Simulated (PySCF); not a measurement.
Gas-phase reaction: N₂ + 6 SiH₃ → 2 trisilylamine

Method: PySCF energies plus ideal-gas RRHO corrections (1 bar). † marks an energy on the PBE0/def2-TZVP geometry and frequencies; other levels use their own. CCSD(T) freezes the core. Open shells (unrestricted): SiH₃ (multiplicity 2); the rest are closed-shell singlets. CCSD(T) isn't extrapolated to the basis-set limit.

PBE/def2-SVP gives ΔH°(298 K) = -1185 kJ.

Problem. What do r2SCAN/def2-TZVP†, PBE0/def2-TZVP, CCSD(T)/def2-SVP† give?

Solution. r2SCAN/def2-TZVP†: -1262 kJ; PBE0/def2-TZVP: -1262 kJ; CCSD(T)/def2-SVP†: -1173 kJ. For scale, ΔH°(298 K) is -1185 kJ at this level, -1369 kJ at ωB97M-V/def2-TZVP†, and runs from -1476 to -981 kJ over the 17 levels computed († marks an energy on the PBE0/def2-TZVP geometry).
